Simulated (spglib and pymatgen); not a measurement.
# GdDy$_{3}$Ni$_{4}$: one structure

This cell was written in a non-standard basis with a shifted origin.

```
CELL_PARAMETERS angstrom
      5.44507    -2.32831     3.75752
      1.80968    -7.78310     5.60612
      5.19953    -6.02708     1.82143
ATOMIC_POSITIONS crystal
  Dy 0.94675 0.51255 0.98067
  Dy 0.58435 0.01245 0.98077
  Dy 0.08665 0.77955 0.21367
  Gd 0.44685 0.27915 0.21407
  Ni 0.23305 0.27015 0.72307
  Ni 0.80475 0.01865 0.47457
  Ni 0.30105 0.77075 0.72247
  Ni 0.72735 0.52505 0.46817
```

**Question.** What is the symmetry of this crystal? Give space group, standard cell and sites.

**Answer.** Monoclinic, point group m, Pearson symbol mP8; the primitive cell holds 8 atoms. Sites, in one of the equivalent choices of origin:

Space group Pm (No. 6); a = 5.376 Å, b = 4.182 Å, c = 7.013 Å, α = 90.00°, β = 90.23°, γ = 90.00°

| atom | site | symmetry | x | y | z |
|---|---|---|---|---|---|
| Gd | 1a | m | 0.6331 | 0.0000 | 0.6805 |
| Dy | 1a | m | 0.8665 | 0.0000 | 0.1804 |
| Dy | 1b | m | 0.3664 | 0.5000 | 0.3180 |
| Dy | 1b | m | 0.1335 | 0.5000 | 0.8203 |
| Ni | 1a | m | 0.1247 | 0.0000 | 0.5347 |
| Ni | 1a | m | 0.3726 | 0.0000 | 0.0384 |
| Ni | 1b | m | 0.8790 | 0.5000 | 0.4610 |
| Ni | 1b | m | 0.6241 | 0.5000 | 0.9667 |

Structure: Materials Project mp-1224739, relaxed with DFT. Worked out with spglib and pymatgen to 0.01 Å.
